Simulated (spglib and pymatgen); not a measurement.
Space group P6/mmm (No. 191); a = 5.099 Å, b = 5.099 Å, c = 7.878 Å, α = 90.00°, β = 90.00°, γ = 120.00°

| atom | site | symmetry | x | y | z |
|---|---|---|---|---|---|
| Tb | 1a | 6/mmm | 0.0000 | 0.0000 | 0.0000 |
| Co | 6i | 2mm | 0.5000 | 0.5000 | 0.2509 |
| Ge | 2c | -6m2 | 0.3333 | 0.6667 | 0.0000 |
| Ge | 2d | -6m2 | 0.3333 | 0.6667 | 0.5000 |
| Ge | 2e | 6mm | 0.0000 | 0.0000 | 0.3449 |

### Question
Which lines does a powder of this crystal give with Fe Kα radiation (λ = 1.93735 Å)?

### Answer
Simulated powder pattern, Fe Kα, λ = 1.93735 Å (kinematic, ideal powder, no thermal factors, no anomalous dispersion; the 30 strongest lines at most, above 1 %, up to 2θ = 90°):

```csv
2θ (°),I/Imax (%),hkl
14.13,7.5,(0001)
25.34,1.1,(1 0 -1 0)
29.13,9.8,(1 0 -1 1)
38.48,5.4,(1 0 -1 2)
43.29,11,(0003)
44.66,72,(1 1 -2 0)
47.08,3.0,(1 1 -2 1)
50.83,39,(1 0 -1 3)
52.05,55,(2 0 -2 0)
53.82,100,(1 1 -2 2)
54.21,1.9,(2 0 -2 1)
58.92,24,(0004)
60.39,44,(2 0 -2 2)
63.95,20,(1 1 -2 3)
65.17,10,(1 0 -1 4)
69.95,17,(2 0 -2 3)
72.78,1.8,(2 1 -3 1)
76.85,7.1,(1 1 -2 4)
78.15,1.4,(2 1 -3 2)
81.50,2.2,(1 0 -1 5)
82.31,14,(3 0 -3 0)
82.46,7.3,(2 0 -2 4)
86.89,19,(2 1 -3 3)
89.26,26,(3 0 -3 2)
```

The structure is the DFT-relaxed one (GGA, GGA+U or r2SCAN) of Materials Project entry mp-1104200. (spglib and pymatgen; tolerance 0.01 Å.)
